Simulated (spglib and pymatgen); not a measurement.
## KSbCl6: one structure

Space group C2/c (No. 15); a = 12.0316 Å, b = 6.3447 Å, c = 11.9472 Å, α = γ = 90.00°, β = 100.08°

| atom | site | symmetry | x | y | z |
|---|---|---|---|---|---|
| K | 4e | 2 | 0.0000 | 0.0823 | 0.2500 |
| Sb | 4c | -1 | 0.2500 | 0.2500 | 0.0000 |
| Cl | 8f | 1 | 0.4197 | 0.1129 | 0.1116 |
| Cl | 8f | 1 | 0.2031 | 0.4093 | 0.1667 |
| Cl | 8f | 1 | 0.1475 | 0.0596 | 0.5337 |

Task: Which lines does a powder of this crystal give with Cu Kα radiation (λ = 1.54184 Å)?

Result: Simulated powder pattern, Cu Kα, λ = 1.54184 Å (kinematic, ideal powder, no thermal factors, no anomalous dispersion; the 30 strongest lines at most, above 1 %, up to 2θ = 90°):

```tsv
2θ (°)	d (Å)	I/Imax (%)	hkl
14.96	5.923	53	(200)
15.06	5.881	52	(002)
16.98	5.221	100	(-1 1 1)
18.12	4.897	85	(111)
19.32	4.595	39	(-2 0 2)
23.10	3.850	27	(202)
26.54	3.358	19	(-3 1 1)
26.67	3.343	25	(-1 1 3)
28.75	3.105	17	(311)
31.35	2.853	10	(-4 0 2)
32.00	2.796	13	(220)
32.06	2.792	13	(022)
32.29	2.773	52	(-2 2 1)
32.46	2.758	15	(-3 1 3)
32.65	2.743	48	(312)
33.23	2.696	46	(-1 1 4)
34.35	2.611	14	(-2 2 2)
36.27	2.477	7.9	(402)
37.81	2.379	13	(313)
41.72	2.165	9.9	(420)
42.62	2.121	26	(-4 2 2)
42.68	2.119	29	(511)
42.74	2.116	12	(-2 2 4)
43.59	2.076	28	(-3 1 5)
43.93	2.061	7.8	(-1 3 1)
46.52	1.952	7.8	(422)
50.24	1.816	35	(133)
51.61	1.771	17	(206)
56.40	1.631	7.9	(-6 2 3)
65.42	1.427	7.7	(-8 0 4)
```

The structure is the DFT-relaxed one (GGA, GGA+U or r2SCAN) of Materials Project entry mp-1211377. (spglib and pymatgen; tolerance 0.01 Å.)
